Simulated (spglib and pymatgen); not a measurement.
## Ti₂P in P-62m

Space group P-62m (No. 189); a = b = 6.605 Å, c = 3.506 Å, α = β = 90.00°, γ = 120.00°

```csv
atom,site,symmetry,x,y,z
Ti,3g,m2m,0.7460,0.7460,0.5000
Ti,3f,m2m,0.0000,0.5916,0.0000
P,1a,-62m,0.0000,0.0000,0.0000
P,2d,-6..,0.3333,0.6667,0.5000
```

The cell is strained by -2 % along [110]; perpendicular directions and fractional coordinates are kept.

Q: Give the symmetry of the changed crystal and its independent sites.

A: Orthorhombic, point group mm2 (order 4, from 12), Pearson symbol oS18. Geometry alone; nothing is said of energy. Sites in one of the equivalent settings:

Space group Amm2 (No. 38); a = 3.5064 Å, b = 11.4401 Å, c = 6.4729 Å, α = β = γ = 90.00°

```tsv
atom	site	symmetry	x	y	z
Ti	4e	m..	0.5000	0.3730	0.3730
Ti	2b	mm2	0.5000	0.5000	0.7540
Ti	4d	m..	0.0000	0.2042	0.2042
Ti	2a	mm2	0.0000	0.0000	0.5916
P	2a	mm2	0.0000	0.0000	0.0000
P	4e	m..	0.5000	0.1667	0.5000
```

Coordinates from mp-30218 of the Materials Project (computed, not measured). Worked out with spglib and pymatgen to 0.01 Å.
